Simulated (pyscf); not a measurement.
H₃C–GeH₂–OH, singlet

Gas-phase minimum from PySCF at ωB97X-D3(BJ)/def2-SVP, one conformer. 

SMILES: [CH3][GeH2][OH]
```xyz
9

C     -0.1847     0.7259    -2.1935
Ge    -1.3426     0.9719    -0.6480
O     -0.8514     2.4196     0.2792
H      0.8551     0.5452    -1.8803
H     -0.2078     1.6222    -2.8312
H     -0.5205    -0.1378    -2.7887
H     -1.2852    -0.2692     0.2694
H     -2.7869     1.2728    -1.0668
H     -0.0005     2.3163     0.7189
```
Charge 0, spin multiplicity 1.

Bond lengths (Å): C1–Ge2 1.947, C1–H4 1.101, C1–H5 1.100, C1–H6 1.101, Ge2–O3 1.788, Ge2–H7 1.544, Ge2–H8 1.534, O3–H9 0.963. Bond angles (°): Ge2–C1–H4 110.9, Ge2–C1–H5 110.2, Ge2–C1–H6 110.3, H4–C1–H5 108.6, H4–C1–H6 108.2, H5–C1–H6 108.6, C1–Ge2–O3 110.5, C1–Ge2–H7 110.4, C1–Ge2–H8 111.6, O3–Ge2–H7 109.4, O3–Ge2–H8 104.0, H7–Ge2–H8 110.8, Ge2–O3–H9 113.1.

Properties at ωB97X-D3(BJ)/def2-SVP:

Harmonic wavenumbers, unscaled: 126, 155, 207, 460, 622, 664, 709, 740, 861, 876, 888, 913, 1278, 1444, 1447, 2153, 2208, 3073, 3178, 3186, 3916 cm⁻¹
Zero-point energy: 41.6 kcal/mol
Rotational symmetry number: 1
Entropy of this conformer at 298 K and 1 atm, rigid rotor and harmonic oscillator, modes under 100 cm⁻¹ raised to 100: 312.2 J/(mol K)
Dipole moment: 1.91 D

Single-point totals, which compare only within one level (frozen core for MP2 and CC):

```json
[
 {"level": "ωB97X-D3(BJ)/def2-TZVP", "total energy (hartree)": "-2194.01261"},
 {"level": "PBE/def2-TZVP", "total energy (hartree)": "-2193.55165"},
 {"level": "r²SCAN/def2-TZVP", "total energy (hartree)": "-2193.93994"},
 {"level": "B3LYP-D3(BJ)/def2-TZVP", "total energy (hartree)": "-2194.07607"},
 {"level": "PBE0-D3(BJ)/def2-TZVP", "total energy (hartree)": "-2193.62180"},
 {"level": "M06-2X/def2-TZVP", "total energy (hartree)": "-2193.96331"},
 {"level": "ωB97M-D3(BJ)/def2-TZVP", "total energy (hartree)": "-2194.05741"},
 {"level": "HF/def2-TZVPP", "total energy (hartree)": "-2191.66667"},
 {"level": "MP2/def2-TZVPP", "total energy (hartree)": "-2192.35574"},
 {"level": "CCSD/def2-TZVPP", "total energy (hartree)": "-2192.37970"},
 {"level": "CCSD(T)/def2-TZVPP", "total energy (hartree)": "-2192.40467"}
]
```

Soft torsions are taken as harmonic, which can shift the entropy by several J/(mol K). The CCSD(T) − MP2 part came from the unnamed code, without density fitting, on the same reference. The frozen core leaves the outer d or s,p core shells of the metals and heavy elements correlated in the MP2 and CC values, and def2-TZVPP describes them poorly, so these totals are far from the basis limit. Elements up to Kr have no core potential and no relativistic terms here.
